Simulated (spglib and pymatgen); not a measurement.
```cif
data_Eu4In4Pd4
_chemical_formula_sum 'Eu4 In4 Pd4'
_space_group_name_H-M_alt 'Pnma'
_space_group_IT_number 62
_space_group_name_Hall '-P 2ac 2n'
_cell_length_a 7.44338
_cell_length_b 4.51566
_cell_length_c 8.50196
_cell_angle_alpha 90.000
_cell_angle_beta 90.000
_cell_angle_gamma 90.000
loop_
_atom_site_label
_atom_site_type_symbol
_atom_site_symmetry_multiplicity
_atom_site_Wyckoff_symbol
_atom_site_fract_x
_atom_site_fract_y
_atom_site_fract_z
_atom_site_occupancy
Eu1 Eu 4 c 0.03532 0.25000 0.82104 1
In1 In 4 c 0.14374 0.25000 0.43721 1
Pd1 Pd 4 c 0.26953 0.25000 0.12427 1
```

### Question
List the strongest reflections for Cu Kα radiation (λ = 1.54184 Å).

### Answer
Simulated powder pattern, Cu Kα, λ = 1.54184 Å (kinematic, ideal powder, no thermal factors, no anomalous dispersion; the 30 strongest lines at most, above 1 %, up to 2θ = 90°):

| 2θ (°) | I/Imax (%) | hkl |
|---|---|---|
| 31.14 | 30 | (210) |
| 31.30 | 85 | (112) |
| 31.96 | 14 | (202) |
| 32.92 | 100 | (211) |
| 33.84 | 28 | (103) |
| 37.47 | 39 | (013) |
| 37.77 | 25 | (301) |
| 39.44 | 28 | (113) |
| 39.93 | 48 | (020) |
| 39.99 | 6.8 | (203) |
| 42.17 | 25 | (302) |
| 42.53 | 5.6 | (004) |
| 42.93 | 6.3 | (311) |
| 52.03 | 7.0 | (222) |
| 53.32 | 15 | (123) |
| 55.43 | 6.1 | (105) |
| 56.13 | 15 | (321) |
| 57.81 | 5.5 | (412) |
| 59.47 | 18 | (322) |
| 60.95 | 19 | (314) |
| 63.59 | 5.7 | (215) |
| 67.11 | 14 | (511) |
| 67.16 | 9.1 | (132) |
| 68.09 | 12 | (231) |
| 70.27 | 6.7 | (315) |
| 70.47 | 5.9 | (125) |
| 70.89 | 5.7 | (033) |
| 78.43 | 5.6 | (504) |
| 81.18 | 5.5 | (126) |
| 88.90 | 6.8 | (334) |

Coordinates from mp-22322 of the Materials Project (computed, not measured). By spglib and pymatgen, symprec 0.01 Å.
